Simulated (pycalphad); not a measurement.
Source of the numbers: pycalphad with the COST 507 light-alloy database (1999); pressure 1 atm. These are 1990s assessments: newer ones move some temperatures and phases. Amounts are mole fractions of atoms.

Question: Give the equilibrium state of Ti-73.3Al (at.%) at 677 °C.

Answer: AL3M_D022, fraction 0.798, with 75.0 Al at.%; AL2TI, fraction 0.202, with 66.7 Al at.%.

Question: Give the equilibrium state of Ti-73.3Al (at.%) at 1127 °C.

Answer: AL3M_D022, fraction 0.859, with 74.2 Al at.%; AL11TI5, fraction 0.141, with 68.0 Al at.%.

Database names, with the compositions (at.%) that they take in these runs: AL3M_D022: Al 73-75 Ti 25-27; AL11TI5: Al 68 Ti 32; AL2TI: Al 67 Ti 33.
